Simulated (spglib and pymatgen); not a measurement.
```
CELL_PARAMETERS angstrom
     -3.54903     5.49316     3.20319
      3.54903    -5.49316     3.20319
      3.54903     5.49316    -3.20319
ATOMIC_POSITIONS crystal
  Ti 0.24129 0.26487 0.47642
  Ti 0.78845 0.76487 0.52358
  Ti 0.66267 0.41386 0.74881
  Ti 0.66505 0.91386 0.25119
  Ti 0.85353 0.30001 0.05352
  Ti 0.24649 0.80001 0.94648
  Fe 0.00116 0.00116 0.00000
  Fe 0.00116 0.50116 0.50000
  Fe 0.49538 0.90987 0.66089
  Fe 0.24898 0.83449 0.33911
  Fe 0.49538 0.33449 0.08551
  Fe 0.24898 0.40987 0.91449
  Ge 0.28624 0.50425 0.28199
  Ge 0.22226 0.00425 0.71801
  Ge 0.57853 0.75190 0.83875
  Ge 0.91315 0.73978 0.16125
  Ge 0.57853 0.23978 0.32663
  Ge 0.91315 0.25190 0.67337
```

Compute the reciprocal basis b1, b2, b3 (a_i·b_j = 2π δ_ij).

rows in 1/Å:
```
0.0000  0.5719  0.9808
0.8852  0.0000  0.9808
0.8852  0.5719  0.0000
```

Zone volume 0.9930 Å⁻³.

Reduce the Γ-centred 6×6×6 Monkhorst–Pack mesh by symmetry and time reversal: how many points are left?

46 of 216.

Which high-symmetry points and path would a band plot use?

This is not unique; one that fits is the path of Hinuma et al. (seekpath, lattice type oI3): Γ–X, X–F_0, Σ_0–Γ, Γ–Λ_0, G_0–X, Γ–R, R–W, W–S, S–Γ, Γ–T, T–W.

```json
[
 {"point": "Γ", "k1": "0.0000", "k2": "0.0000", "k3": "0.0000"},
 {"point": "X", "k1": "0.5000", "k2": "-0.5000", "k3": "0.5000"},
 {"point": "F_0", "k1": "0.3544", "k2": "-0.3544", "k3": "0.6456"},
 {"point": "Σ_0", "k1": "-0.3544", "k2": "0.3544", "k3": "0.3544"},
 {"point": "Λ_0", "k1": "0.3350", "k2": "0.3350", "k3": "-0.3350"},
 {"point": "G_0", "k1": "0.6650", "k2": "-0.3350", "k3": "0.3350"},
 {"point": "R", "k1": "0.0000", "k2": "0.5000", "k3": "0.0000"},
 {"point": "W", "k1": "0.2500", "k2": "0.2500", "k3": "0.2500"},
 {"point": "S", "k1": "0.5000", "k2": "0.0000", "k3": "0.0000"},
 {"point": "T", "k1": "0.0000", "k2": "0.0000", "k3": "0.5000"}
]
```

Coordinates from mp-1208403 of the Materials Project (computed, not measured). By spglib and pymatgen, symprec 0.01 Å.
